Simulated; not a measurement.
DFT, PBE, plane waves, the program's default PAW files: CuAu3, atoms displaced (from the phase in space group 221, mp-2103), 4 atoms. Basis and mesh were picked for this test and aren't claimed converged.

```yaml
cell: 4.01, 4.01, 4.01 Å; 90, 90, 90°
distance_to_the_nearest_atom: 2.76 to 2.79 Å
task: md
k mesh: 4×4×4
hamiltonian.xc: pbe
kind_of_files: paw
scf.occupations.method: fermi_dirac
scf.occupations.width: 0.1 eV
output.forces: true
md.timestep: 1 fs
md.n_steps: 12
md.ensemble: nve
md.temperature: 300 K
md.initial_velocities: maxwell_boltzmann
md.seed: 7
binding of workers (--pin): off
k-point pools (--kpoint-pools): 1
memory maximum (--max-ram): 8GiB
accuracy: medium (default)
basis.precision: auto (default)
basis.xc_grid: 2 (default)
scf.mixing.preconditioner: auto (default)
scf.convergence.dr2_threshold: 4e-09 (default)
scf.lower_state_search: light (default)
k-points after symmetry: 36
bands_at_the_start: 46
electrons: 76
plane waves at Γ: 1237
cutoff (eV): 420
FFT grid: 27×27×27
symmetry_operations: 1
```

One run each.

All on 4 threads. Base settings, kept where nothing else is said: scf.eigensolver.kind = auto (default), scf.mixing.algorithm = auto (default) (md.density_extrapolation not set). The settings tried:
- the base settings
- md.density_extrapolation = none
- md.density_extrapolation = transplant
- md.density_extrapolation = second_order
- scf.mixing.algorithm = broyden
- scf.mixing.algorithm = anderson
- scf.eigensolver.kind = davidson

Task: Which settings need the fewest SCF iterations (all cycles of the run, searches included), which the most, and do any fail to converge?

Result: Fewest SCF iterations (all cycles of the run, searches included), with those close behind: the base settings (57); scf.eigensolver.kind = davidson (57); scf.mixing.algorithm = anderson (63). Most among those that reach the base run's result: md.density_extrapolation = none (103). All converged.

```tsv
setting	SCF iterations (all cycles of the run, searches included)	applications of H to a band	end
the base settings	57	209288	converged
scf.eigensolver.kind = davidson	57	301406	converged
scf.mixing.algorithm = anderson	63	235160	converged
scf.mixing.algorithm = broyden	66	243909	converged
md.density_extrapolation = second_order	79	262283	converged
md.density_extrapolation = transplant	79	274350	converged
md.density_extrapolation = none	103	352194	converged
```

An iteration's cost differs between solvers, so these counts don't give the time.

Keys are those of the program.
